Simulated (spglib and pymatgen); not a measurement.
## La₃Os structure problem

This cell was written in a non-standard basis with a shifted origin.

```cif
data_La12Os4
_chemical_formula_sum 'La12 Os4'
_space_group_name_H-M_alt 'P 1'
_space_group_IT_number 1
_cell_length_a 7.49141
_cell_length_b 12.08910
_cell_length_c 10.11665
_cell_angle_alpha 33.192
_cell_angle_beta 90.000
_cell_angle_gamma 90.000
loop_
_space_group_symop_operation_xyz
  'x, y, z'
loop_
_atom_site_label
_atom_site_type_symbol
_atom_site_fract_x
_atom_site_fract_y
_atom_site_fract_z
_atom_site_occupancy
La1 La 0.76379 0.02132 0.53192 1
La2 La 0.88952 0.49905 0.87444 1
La3 La 0.26379 0.17356 0.02018 1
La4 La 0.10429 0.67356 0.02018 1
La5 La 0.60429 0.52132 0.53192 1
La6 La 0.10429 0.67356 0.37968 1
La7 La 0.26379 0.17356 0.37968 1
La8 La 0.38952 0.69583 0.67766 1
La9 La 0.47856 0.99905 0.87444 1
La10 La 0.97856 0.19583 0.67766 1
La11 La 0.76379 0.02132 0.17242 1
La12 La 0.60429 0.52132 0.17242 1
Os1 Os 0.55306 0.29452 0.07897 1
Os2 Os 0.31502 0.40036 0.47313 1
Os3 Os 0.05306 0.90036 0.47313 1
Os4 Os 0.81502 0.79452 0.07897 1
```

Question: Determine the space group and list the independent atoms.

Answer: Orthorhombic, point group mmm, Pearson symbol oP16; the primitive cell holds 16 atoms. Sites, in one of the equivalent choices of origin:

Space group Pnma (No. 62); a = 7.4914 Å, b = 10.1166 Å, c = 6.6181 Å, α = β = γ = 90.00°

```csv
atom,site,symmetry,x,y,z
La,8d,1,0.1703,0.0703,0.1739
La,4c,.m.,0.0445,0.2500,0.6516
Os,4c,.m.,0.3810,0.2500,0.4471
```

The structure is the DFT-relaxed one (GGA, GGA+U or r2SCAN) of Materials Project entry mp-1189101. Analysis: spglib and pymatgen, 0.01 Å.
